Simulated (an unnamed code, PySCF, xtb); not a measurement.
Isomers of C4H6: 1 is C=CC=C, 2 is C#CCC; one conformer of each (the lowest of an xTB search), B3LYP-D3(BJ)/def2-TZVP minima.
Isomer 1 (charge 0, multiplicity 1):
```xyz
10

C     -1.835    -0.167     0.036
C     -0.575    -0.190    -0.401
C      0.575     0.190     0.401
C      1.835     0.167    -0.036
H     -2.661    -0.459    -0.598
H     -2.076     0.146     1.045
H     -0.367    -0.509    -1.419
H      0.367     0.509     1.419
H      2.661     0.459     0.598
H      2.076    -0.146    -1.045
```
Isomer 2 (charge 0, multiplicity 1):
```xyz
10

C      1.9575    -0.7362    -1.0405
C      1.0176    -0.5457    -0.3190
C     -0.1361    -0.2927     0.5350
C     -1.1141     0.7240    -0.0685
H      2.7918    -0.9093    -1.6744
H      0.2135     0.0631     1.5085
H     -0.6538    -1.2380     0.7223
H     -1.9590     0.8815     0.6033
H     -1.4958     0.3709    -1.0267
H     -0.6214     1.6823    -0.2343
```

No zero-point or thermal terms.

Correlated levels freeze the cores. Rows in 6-31G*, STO-3G carry no dispersion term and start afresh at each structure (6-31G* with six Cartesian d functions).

Programs: unnamed code; PySCF for 6-31G* rows, STO-3G rows; xtb for the GFN methods.

```
level              electronic energy of isomer 2 less that of isomer 1 (eV)
-----------------  --------------------------------------------------------
GFN2-xTB                                                              0.181
HF/STO-3G                                                            -0.194
B97M-V/def2-TZVPP                                                     0.711
B3LYP/6-31G*                                                          0.689
B2PLYP/def2-TZVPP                                                     0.586
MP2/cc-pVDZ                                                           0.495
MP2/cc-pVTZ                                                           0.446
CCSD/cc-pVTZ                                                     (withheld)
CCSD(T)/cc-pVDZ                                                  (withheld)
```

Question: Some entries are withheld; supply them.

Answer: 
- CCSD/cc-pVTZ, electronic energy of isomer 2 less that of isomer 1 (eV): 0.555
- CCSD(T)/cc-pVDZ, electronic energy of isomer 2 less that of isomer 1 (eV): 0.643
